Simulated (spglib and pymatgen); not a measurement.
LaHg3: a form to analyse

A powder of LaHg₃ is hexagonal.

Simulated powder pattern, Ag Kα, λ = 0.560885 Å (kinematic, ideal powder, no thermal factors, no anomalous dispersion; the 18 strongest lines at most, above 1 %, up to 2θ = 30°):

```json
[
 {"2θ (°)": "5.37", "I/Imax (%)": "3.3"},
 {"2θ (°)": "10.75", "I/Imax (%)": "24"},
 {"2θ (°)": "12.51", "I/Imax (%)": "100"},
 {"2θ (°)": "12.79", "I/Imax (%)": "21"},
 {"2θ (°)": "15.62", "I/Imax (%)": "2.4"},
 {"2θ (°)": "16.74", "I/Imax (%)": "16"},
 {"2θ (°)": "18.67", "I/Imax (%)": "23"},
 {"2θ (°)": "21.59", "I/Imax (%)": "3.7"},
 {"2θ (°)": "22.09", "I/Imax (%)": "22"},
 {"2θ (°)": "22.54", "I/Imax (%)": "20"},
 {"2θ (°)": "22.70", "I/Imax (%)": "26"},
 {"2θ (°)": "25.18", "I/Imax (%)": "4.7"},
 {"2θ (°)": "25.75", "I/Imax (%)": "3.1"},
 {"2θ (°)": "26.90", "I/Imax (%)": "1.4"},
 {"2θ (°)": "27.98", "I/Imax (%)": "3.5"},
 {"2θ (°)": "28.69", "I/Imax (%)": "3.0"},
 {"2θ (°)": "29.08", "I/Imax (%)": "9.0"},
 {"2θ (°)": "29.43", "I/Imax (%)": "17"}
]
```

### Question
Assign Miller indices and find the cell.

### Answer
Centring P, a = 6.915 Å, b = 6.915 Å, c = 5.034 Å, α = 90.00°, β = 90.00°, γ = 120.00°. Lines: 5.37° (1 0 -1 0), 10.75° (2 0 -2 0), 12.51° (2 0 -2 1), 12.79° (0002), 15.62° (2 1 -3 1), 16.74° (2 0 -2 2), 18.67° (2 2 -4 0), 21.59° (4 0 -4 0), 22.09° (2 0 -2 3), 22.54° (4 0 -4 1), 22.70° (2 2 -4 2), 25.18° (4 0 -4 2), 25.75° (0004), 26.90° (3 2 -5 2), 27.98° (2 0 -2 4), 28.69° (4 2 -6 0), 29.08° (4 0 -4 3), 29.43° (4 2 -6 1). The structure behind the pattern has space group P6₃/mmc (No. 194); the lines alone need not fix it.

Structure: Materials Project mp-862332, relaxed with DFT. (spglib and pymatgen; tolerance 0.01 Å.)
